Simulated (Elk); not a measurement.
Band structure of LiAg3 (P1, 4 atoms in the cell).

```
LiAg3
1.0
   -2.02192     2.02192     4.05030
    2.02192    -2.02192     4.05030
    2.02192     2.02192    -4.05030
Li Ag
1 3
Direct
  0.00600   0.00101   0.98997
  0.74978   0.25491   0.51020
  0.24289   0.75955   0.50727
  0.50133   0.48453   0.99255
```

Method: PBEsol, all-electron FP-LAPW, Elk's shipped species files, default APW+lo basis run with Elk 10.2.4.

Settings: xctype = 22; rgkmax = 7; stype = 0; swidth = 0.00999582 Ha; ngridk = 5 5 6; rmtscf = 0.95.

The starting cell comes from a database of computed structures (which also holds hypothetical and non-ambient phases and stackings), without a prior relaxation at this level. Its atoms were displaced at random from the sites of space group no. 139. Values depend on the basis (sphere radii, cutoffs, local orbitals), which need not be converged.

Levels in eV from the Fermi level, bands 27 to 34:
```json
[
 {"point": "Γ", "27": "-3.31", "28": "-3.26", "29": "-2.66", "30": "1.59", "31": "5.24", "32": "5.28", "33": "5.57", "34": "5.64"},
 {"point": "X", "27": "-3.20", "28": "-3.01", "29": "-1.20", "30": "-0.42", "31": "-0.37", "32": "-0.35", "33": "2.95", "34": "4.69"},
 {"point": "Y", "27": "-3.29", "28": "-3.21", "29": "-1.44", "30": "-1.38", "31": "-0.29", "32": "-0.18", "33": "4.71", "34": "5.65"},
 {"point": "S", "27": "-3.60", "28": "-3.11", "29": "-2.44", "30": "-2.08", "31": "-1.24", "32": "4.06", "33": "6.90", "34": "7.32"},
 {"point": "Z", "27": "-3.06", "28": "-3.05", "29": "-3.01", "30": "-2.65", "31": "1.60", "32": "1.62", "33": "6.04", "34": "7.77"},
 {"point": "S1", "27": "-3.60", "28": "-3.11", "29": "-2.44", "30": "-2.08", "31": "-1.24", "32": "4.06", "33": "6.90", "34": "7.32"},
 {"point": "N", "27": "-3.67", "28": "-3.09", "29": "-3.04", "30": "-2.36", "31": "2.15", "32": "2.52", "33": "6.03", "34": "6.56"},
 {"point": "P", "27": "-3.49", "28": "-3.18", "29": "-1.38", "30": "-0.41", "31": "-0.39", "32": "-0.18", "33": "4.75", "34": "4.76"},
 {"point": "Y1", "27": "-3.28", "28": "-3.20", "29": "-1.43", "30": "-1.39", "31": "-0.29", "32": "-0.18", "33": "4.71", "34": "5.64"}
]
```

Bands cross the Fermi level along this path, so the cell is metallic at this level.
